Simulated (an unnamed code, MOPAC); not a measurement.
Breaking a bond: GeH, doublet.

- PM7, unrestricted, heats of formation (MOPAC)
- UCCSDT(Q) = CCSDT(Q) on UHF/cc-pVTZ, cores with 3d frozen run with the unnamed code
- CASSCF(5,5)/cc-pVTZ (unnamed code)
- UCCSDT = unnamed code with CCSDT on UHF/cc-pVTZ, cores with 3d frozen

Energies are in eV, each relative to the lowest point of its own curve near equilibrium.

| R / Å | PM7 | UCCSDT(Q) | CASSCF(5,5) | UCCSDT |
|---|---|---|---|---|
| 1.19 | 1.186 | 2.222 | 2.260 | 2.222 |
| 1.29 | ? | 1.072 | 1.107 | 1.072 |
| 1.37 | 0.249 | 0.520 | 0.550 | 0.520 |
| 1.44 | 0.090 | 0.228 | 0.251 | 0.228 |
| 1.50 | 0.019 | 0.084 | ? | 0.084 |
| 1.57 | 0.000 | 0.008 | 0.013 | 0.008 |
| 1.60 | ? | 0.000 | 0.000 | 0.000 |
| 1.65 | 0.047 | 0.013 | 0.004 | 0.013 |
| 1.70 | 0.107 | 0.052 | ? | 0.052 |
| 1.79 | 0.262 | 0.173 | 0.139 | 0.173 |
| 1.86 | 0.416 | 0.299 | 0.251 | 0.300 |
| 1.97 | 0.687 | 0.531 | ? | 0.532 |
| 2.12 | 1.044 | 0.878 | ? | 0.879 |

Q: Some entries are withheld; supply them.

A: 
- 1.29, PM7: 0.555
- 1.50, CASSCF(5,5): 0.099
- 1.60, PM7: 0.010
- 1.70, CASSCF(5,5): 0.034
- 1.97, CASSCF(5,5): 0.459
- 2.12, CASSCF(5,5): 0.773

The scan ran from 1.19 to 6.40 Å; beyond the distances shown one of the unrestricted levels run for this scan, shown here or not, changes its spin distribution in one step. The unrestricted determinant behind UCCSDT(Q), UCCSDT is spin-contaminated at 2.12 Å (<S²> up to 0.9, against 0.75 for a pure doublet).
